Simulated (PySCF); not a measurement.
Gas-phase reaction: 2 H3SiOH + 2 Si + O2 → 4 H2SiO

Energies from PySCF, thermal terms from the rigid-rotor harmonic-oscillator model, ideal gas at 1 bar. † marks an energy on the PBE0/def2-TZVP geometry and frequencies. MP2 and CCSD(T) freeze the core. Open shells (unrestricted): Si (multiplicity 3), O2 (multiplicity 3); the rest are closed-shell singlets. Spin-orbit splitting is ignored; it lowers the true energy and changes the entropy of Si. B3LYP is the form with VWN-RPA correlation. H3SiOH, H2SiO: computed as isolated molecules; such fragments, hydroxides, amides, oligomers or adducts are transient or little studied in the gas. MP2 isn't extrapolated to the basis-set limit. CCSD(T) isn't extrapolated to the basis-set limit. Warning, large T1 diagnostic: H2SiO (CCSD(T)/def2-SVP†).

| level | ΔH°(298 K), kJ |
|---|---|
| B3LYP/def2-TZVP† | [?] |
| CCSD(T)/def2-SVP† | -575 |
| HF/def2-TZVP† | [?] |
| MP2/def2-SVP† | -641 |
| PBE/def2-TZVP† | -721 |
| LDA/def2-TZVP† | [?] |

Problem. Fill in the missing entries.

Solution. 
- B3LYP/def2-TZVP†, ΔH°(298 K), kJ: -712
- HF/def2-TZVP†, ΔH°(298 K), kJ: -383
- LDA/def2-TZVP†, ΔH°(298 K), kJ: -797
